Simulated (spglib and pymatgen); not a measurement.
# Ba2NdNbO6: a form to analyse

```cif
data_Ba4Nb2Nd2O12
_chemical_formula_sum 'Ba4 Nd2 Nb2 O12'
_space_group_name_H-M_alt 'C2/m'
_space_group_IT_number 12
_space_group_name_Hall '-C 2y'
_cell_length_a 10.59050
_cell_length_b 6.12827
_cell_length_c 6.17855
_cell_angle_alpha 90.000
_cell_angle_beta 125.234
_cell_angle_gamma 90.000
loop_
_space_group_symop_operation_xyz
  'x, y, z'
  '-x, -y, -z'
  '-x, y, -z'
  'x, -y, z'
  'x+1/2, y+1/2, z'
  '-x+1/2, -y+1/2, -z'
  '-x+1/2, y+1/2, -z'
  'x+1/2, -y+1/2, z'
loop_
_atom_site_label
_atom_site_type_symbol
_atom_site_symmetry_multiplicity
_atom_site_Wyckoff_symbol
_atom_site_fract_x
_atom_site_fract_y
_atom_site_fract_z
_atom_site_occupancy
Ba1 Ba 4 i 0.24842 0.00000 0.74263 1
Nd1 Nd 2 a 0.00000 0.00000 0.00000 1
Nb1 Nb 2 d 0.00000 0.50000 0.50000 1
O1 O 8 j 0.03495 0.26641 0.30546 1
O2 O 4 i 0.26962 0.00000 0.20519 1
```

Treat the ions as point charges Ba +2, Nd +3, Nb +5, O -2: what are the Madelung potentials and the lattice sum per formula unit?

Ewald energy -342.14 eV per Ba2NdNbO6 (-33011 kJ/mol). Potentials: Ba (4i) -18.31 V, Nd (2a) -30.61 V, Nb (2d) -51.12 V, O (8j) 22.00 V, O (4i) 21.91 V (zero of potential: the cell average). This is the point-charge term alone, without repulsion, polarisation or covalency.

Structure: Materials Project mp-6167, relaxed with DFT. Worked out with spglib and pymatgen to 0.01 Å.
